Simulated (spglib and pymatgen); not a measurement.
**TbH$_{3}$(CO$_{2}$)$_{3}$: a form to analyse**

A powder of TbH$_{3}$(CO$_{2}$)$_{3}$ is trigonal.

Simulated powder pattern, Fe Kα, λ = 1.93735 Å (kinematic, ideal powder, no thermal factors, no anomalous dispersion; the 18 strongest lines at most, above 1 %, up to 2θ = 90°):

```json
[
 {"2θ (°)": "21.30", "I/Imax (%)": "100"},
 {"2θ (°)": "30.80", "I/Imax (%)": "31"},
 {"2θ (°)": "37.34", "I/Imax (%)": "12"},
 {"2θ (°)": "37.75", "I/Imax (%)": "31"},
 {"2θ (°)": "43.38", "I/Imax (%)": "31"},
 {"2θ (°)": "43.75", "I/Imax (%)": "38"},
 {"2θ (°)": "54.15", "I/Imax (%)": "25"},
 {"2θ (°)": "58.54", "I/Imax (%)": "13"},
 {"2θ (°)": "58.84", "I/Imax (%)": "11"},
 {"2θ (°)": "59.72", "I/Imax (%)": "14"},
 {"2θ (°)": "63.31", "I/Imax (%)": "18"},
 {"2θ (°)": "64.16", "I/Imax (%)": "6.2"},
 {"2θ (°)": "67.34", "I/Imax (%)": "8.2"},
 {"2θ (°)": "68.44", "I/Imax (%)": "7.1"},
 {"2θ (°)": "75.87", "I/Imax (%)": "9.7"},
 {"2θ (°)": "76.65", "I/Imax (%)": "7.0"},
 {"2θ (°)": "79.87", "I/Imax (%)": "6.4"},
 {"2θ (°)": "84.59", "I/Imax (%)": "9.4"}
]
```

What lattice and cell parameters give these lines?

Centring R, a = b = 10.483 Å, c = 3.983 Å, α = β = 90.00°, γ = 120.00°. Lines: 21.30° (1 1 -2 0), 30.80° (1 0 -1 1), 37.34° (3 0 -3 0), 37.75° (0 2 -2 1), 43.38° (2 2 -4 0), 43.75° (2 1 -3 1), 54.15° (1 3 -4 1), 58.54° (4 1 -5 0), 58.84° (4 0 -4 1), 59.72° (0 1 -1 2), 63.31° (3 2 -5 1), 64.16° (2 0 -2 2), 67.34° (3 3 -6 0), 68.44° (1 2 -3 2), 75.87° (2 4 -6 1), 76.65° (3 1 -4 2), 79.87° (5 1 -6 1), 84.59° (2 3 -5 2). The structure behind the pattern has space group R3m, hexagonal axes (No. 160); the lines alone need not fix it.

Coordinates from mp-642991 of the Materials Project (computed, not measured). By spglib and pymatgen, symprec 0.01 Å.
